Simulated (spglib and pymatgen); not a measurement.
A powder of KRb2TmCl6 is cubic.

Simulated powder pattern, Cu Kα1, λ = 1.54056 Å (kinematic, ideal powder, no thermal factors, no anomalous dispersion; the 18 strongest lines at most, above 1 %, up to 2θ = 90°):

```tsv
2θ (°)	I/Imax (%)
13.69	47
15.82	16
22.45	100
26.39	20
27.59	13
31.96	75
39.41	46
41.91	14
45.83	50
48.06	13
51.61	24
56.96	17
58.88	8.2
62.00	26
71.47	12
76.00	20
84.81	15
89.16	15
```

Q: Assign Miller indices and find the cell.

A: Centring F, a = b = c = 11.191 Å, α = β = γ = 90.00°. Lines: 13.69° (111), 15.82° (200), 22.45° (220), 26.39° (311), 27.59° (222), 31.96° (400), 39.41° (422), 41.91° (511)+(333), 45.83° (440), 48.06° (531), 51.61° (620), 56.96° (444), 58.88° (551)+(711), 62.00° (642), 71.47° (822)+(660), 76.00° (840), 84.81° (844), 89.16° (862)+(10 2 0). The structure behind the pattern has space group Fm-3m (No. 225); the lines alone need not fix it.

The structure is the DFT-relaxed one (GGA, GGA+U or r2SCAN) of Materials Project entry mp-1114032. Worked out with spglib and pymatgen to 0.01 Å.
